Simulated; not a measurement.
DFT, PBE, plane waves, the program's default PAW files, spin-polarised: Eu(CdP)2, long cell, atoms displaced (from the phase in space group 164, mp-22609) (P8Cd8Eu4), 20 atoms, spin-polarised from a ferromagnetic start (7 μB on Eu). Basis and mesh were picked for this test and aren't claimed converged.

| Item | Result |
|---|---|
| cell | 4.34, 4.34, 28.53 Å; 90, 90, 120° |
| distance to the nearest atom | 2.56 to 3.00 Å |
| task | single point |
| k mesh | 4×4×1 |
| hamiltonian.xc | pbe |
| kind of files | paw |
| scf.occupations.method | fermi_dirac |
| scf.occupations.width | 0.05 eV |
| output.forces | true |
| magnetization.spin_polarized | true |
| binding of workers (--pin) | off |
| k-point pools (--kpoint-pools) | 1 |
| memory maximum (--max-ram) | 8GiB |
| accuracy | medium (default) |
| basis.precision | auto (default) |
| basis.xc_grid | 2 (default) |
| scf.eigensolver.kind | auto (default) |
| scf.convergence.dr2_threshold | 1e-07 (default) |
| scf.lower_state_search | light (default) |
| k-points after symmetry (for each spin) | 10 |
| bands at the start | 178 |
| electrons | 268 |
| plane waves at Γ | 9161 |
| cutoff (eV) | 420 |
| FFT grid | 30×30×192 |
| symmetry operations | 1 |

Settings of this run: scf.mixing.algorithm = auto, scf.mixing.preconditioner = none; 4 threads.

| iteration | dr2 (eV) | Hψ |
|---|---|---|
| 1 | 2.89e1 | 12854 |
| 2 | 1.23e1 | 7337 |
| 3 | 1.51e3 | 6644 |
| 4 | 2.03e1 | 5368 |
| 5 | 1.64e1 | 4585 |
| 6 | 1.40e1 | 4340 |
| 7 | 4.33e0 | 4010 |
| 8 | 5.34e0 | 4582 |
| 9 | 3.53e0 | 3955 |
| 10 | 2.31e0 | 4229 |
| 11 | 1.25e-1 | 4159 |
| 12 | 5.81e-2 | 7050 |
| 13 | 1.68e-1 | 6193 |
| 14 | 3.35e-2 | 6085 |
| … | … | … |
| 20 | 1.20e-3 | 4110 |
| 21 | 1.50e-4 | 3568 |
| 22 | 2.31e-5 | 4813 |
| 23 | 7.75e-6 | 5851 |
| 24 | 1.79e-5 | 4261 |
| 25 | 1.50e-5 | 4209 |
| 26 | 1.39e-6 | 4044 |
| 27 | 3.68e-6 | 5514 |
| … | … | … |
| 32 | 2.04e-8 | 5590 |
| 33 | 5.61e-8 | 5711 |
| 34 | 1.98e-8 | 5612 |
| 35 | 8.72e-8 | 5654 |
| 36 | 2.73e-7 | 5613 |
| 37 | 1.69e-7 | 3604 |
| 38 | 1.02e-7 | 3561 |
| 39 | 4.95e-8 | 13774 |

It converged after 39 SCF iterations (all cycles of the run, searches included).

**Question.** Which change of one setting makes this cycle converge in far fewer steps?

**Answer.** One answer among several that fit: scf.mixing.preconditioner = ldos (14 SCF iterations (all cycles of the run, searches included)) or scf.mixing.preconditioner = kerker_dos (17 SCF iterations (all cycles of the run, searches included)), all else kept. The other changes of this size gave: scf.mixing.preconditioner = auto (default) (21); scf.mixing.preconditioner = kerker (21); scf.mixing.preconditioner = local_kerker (24); scf.mixing.algorithm = broyden (35); scf.mixing.preconditioner = resta (39). The first change moves the result by: energy under 0.001 meV/atom, forces (largest component) 0.051 meV/Å, magnetization under 0.001 μB/atom, absolute magnetization under 0.001 μB/atom. Counts are of single runs.

Keys are those of the program.
